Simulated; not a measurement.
## Quick settings and what they miss: ScF3 (R-3c, 8 atoms in the cell)

Self-consistent single point.

```yaml
crystal:
  lattice:
    - [2.88933, 1.66816, 4.71525]
    - [-2.88933, 1.66816, 4.71525]
    - [0.00000, -3.33632, 4.71525]
  atoms:
    - { symbol: Sc, position: [0.50000, 0.50000, 0.50000] }
    - { symbol: Sc, position: [0.00000, 0.00000, 0.00000] }
    - { symbol: F, position: [0.72658, 0.25000, 0.77342] }
    - { symbol: F, position: [0.27342, 0.75000, 0.22658] }
    - { symbol: F, position: [0.77342, 0.72658, 0.25000] }
    - { symbol: F, position: [0.22658, 0.27342, 0.75000] }
    - { symbol: F, position: [0.25000, 0.77342, 0.72658] }
    - { symbol: F, position: [0.75000, 0.22658, 0.27342] }
```

Level of theory: LDA (PW92), default PAW files made with PBE (plane waves).

Base settings: basis.ecutwfc = 30.9 Ry; kpoints.mp_grid.grid = 6 6 6; hamiltonian.xc = lda; hamiltonian.pseudopotentials = {kind: paw} (the program's default PAW files); scf.occupations.method = gaussian; scf.occupations.width = 0.0015 Ry.

Tight run (finer mesh or higher cutoff; not a proven limit): basis.ecutwfc: 30.9 Ry → 43.4 Ry; kpoints.mp_grid.grid: 6 6 6 → 9 9 9; scf.convergence.dr2_threshold: default (1e-07 eV) → 1e-09 eV. It gave top of the valence band (on the code's own zero) -1.02 eV; gap on the k-point mesh 5.93 eV; pressure -7.90 GPa; largest force (vector length) 0.104 eV/Å.

Quick runs, as changes from the base:
- A: the base itself
- B: basis.ecutwfc: 30.9 Ry → 18.4 Ry; kpoints.mp_grid.grid: 6 6 6 → 1 1 1; hamiltonian.xc: lda → pbesol; scf.occupations.method: gaussian → cold; scf.occupations.width: 0.0015 Ry → 0.01 Ry [PBEsol]
- C: basis.ecutwfc: 30.9 Ry → 15.4 Ry; kpoints.mp_grid.grid: 6 6 6 → 8 8 8; scf.occupations.method: gaussian → fermi_dirac; scf.occupations.width: 0.0015 Ry → 0.01 Ry; kpoints.mp_grid.shift: default → 0.5 0.5 0.5
- D: basis.ecutwfc: 30.9 Ry → 24.6 Ry; kpoints.mp_grid.grid: 6 6 6 → 2 2 2; scf.occupations.method: gaussian → fermi_dirac; scf.occupations.width: 0.0015 Ry → 0.0367 Ry; scf.convergence.dr2_threshold: default (1e-07 eV) → 0.0001 eV
- E: basis.ecutwfc: 30.9 Ry → 21.7 Ry; kpoints.mp_grid.grid: 6 6 6 → 4 4 4; hamiltonian.xc: lda → pbesol; scf.convergence.dr2_threshold: default (1e-07 eV) → 0.0001 eV [PBEsol]
- F: basis.ecutwfc: 30.9 Ry → 15.4 Ry; kpoints.mp_grid.grid: 6 6 6 → 2 2 2; scf.occupations.method: gaussian → cold; scf.occupations.width: 0.0015 Ry → 0.0367 Ry; scf.convergence.dr2_threshold: default (1e-07 eV) → 0.001 eV
- G: kpoints.mp_grid.grid: 6 6 6 → 2 2 2; hamiltonian.xc: lda → b3lyp [B3LYP]
- H: kpoints.mp_grid.grid: 6 6 6 → 3 3 3; hamiltonian.xc: lda → hse06 [HSE06]

Energies are extrapolated to zero smearing width, which holds to low order in the width alone.

Dashes: energy of B, E, G, H, another energy zero; count of G, H, another kind of functional, whose work the count does not hold.

Gaps are read on each run's own mesh, which may miss the band edges.

† marks runs with another functional, U, potentials or spin treatment: their distance from the tight run is not a convergence error alone.

The count of work is k-points × plane waves × bands × iterations; it is no time. 

Pressures in the table are the program's without its Pulay estimate, at a fixed set of plane waves; the tight run's value above holds the estimate.

The starting cell comes from a database of computed structures (which also holds hypothetical and non-ambient phases and stackings), without a prior relaxation at this level. Its lattice was rescaled by a random factor within 2.5 % of one. In the base run, with a pressure of about -8 GPa the cell is away from its equilibrium volume at this level.

```
run  energy less tight (meV/atom)  pressure less tight (GPa)  largest miss in a force vector (eV/Å)  gap on the mesh less tight (eV)  count of work / tight
---  ----------------------------  -------------------------  -------------------------------------  -------------------------------  ---------------------
A                             5.6                      -0.73                                  0.000                            0.000                   0.20
B†                              –                     -87.91                                  0.178                           -0.344                 0.0033
C                          6893.3                    -234.90                                  0.016                            0.219                   0.16
D                           193.5                     -13.31                                  0.003                            0.021                  0.018
E†                              –                     -32.01                                  0.037                            0.039                  0.040
F                          6577.0                    -226.96                                  0.061                            0.272                 0.0063
G†                              –                       4.94                                  0.056                            2.725                      –
H†                              –                       3.75                                  0.042                            2.623                      –
```

Among the runs at the tight run's level, the energy misses run from 5.6 to 6893.3 meV/atom.

Keys are those of the program.
